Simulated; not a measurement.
Subject: the surface energy of the HfN(100) slab, the mean of its two faces. Reaction: 4 HfN (rock salt) → cell A.

Cell A: a slab of HfN (rock salt, Fm-3m) cut along (100), 8 atoms, oblique cell of 3.22 × 4.55 Å (10.3 Å²), symmetry P4/nmm, 6.9 Å thick under 16 Å of vacuum, in-plane vectors held at the crystal's; planes from bottom to top: HfN × 4; all atoms within 0.5 Å of the crystal's sites, so no reconstruction; partly filled levels (a metallic host or states in the gap) with PBE; spin state with PBE: run without spin, k-point mesh 13×9×1.
```xyz
8
Lattice="3.2160 0.0000 0.0000 -3.2160 3.2160 0.0000 0.0000 0.0000 22.8222" Properties=species:S:1:pos:R:3 pbc="T T T"
Hf     0.0000     0.0000    10.3108
Hf    -1.6080     1.6080     8.1041
Hf     0.0000     0.0000    14.7181
Hf    -1.6080     1.6080    12.5114
N      0.0000     0.0000     7.9546
N     -1.6080     1.6080    10.2310
N      0.0000     0.0000    12.5912
N     -1.6080     1.6080    14.8676
```

Reference: HfN (rock salt, Fm-3m), 2 atoms in the cell, a perfect crystal on lattice vectors that match the other cells'; metallic (partly filled levels) with PBE, k-point mesh 13×9×13 on the run's own vectors.

Computed with an electronic-structure code (plane waves, PAW), its PAW set soft_1, cutoff 420 eV, 500 eV for r2SCAN. The structures are at rest with PBE, within the held lattices; other levels are single points on them. Neutral cells; Fermi-Dirac smearing of at most 0.05 eV in the solids, energies taken to zero width. The lattices are those relaxed with PBE, so at other levels the solids can be strained, which adds to the spread. A dispersion term (D3(BJ), or D4 for r2SCAN) was computed beside these levels and is taken off wherever the name lacks it. Nuclei at rest; no vibrational terms. Cells are local rest points, mostly with their start's symmetry. Spin-orbit coupling is left out. No correction for cell size.

### Question
What is the computed value (PBE)?

### Answer
1.52 J/m², for 4 HfN (rock salt) → cell A.

### Question
What do the other levels give, and how wide is the spread?

### Answer
```json
[
 {"Level": "r2SCAN", "value (J/m²)": "1.75", "less PBE": "0.23"}
]
```

The levels span 0.23 J/m², from PBE (1.52) to r2SCAN (1.75).

The program is a code for electronic structure.
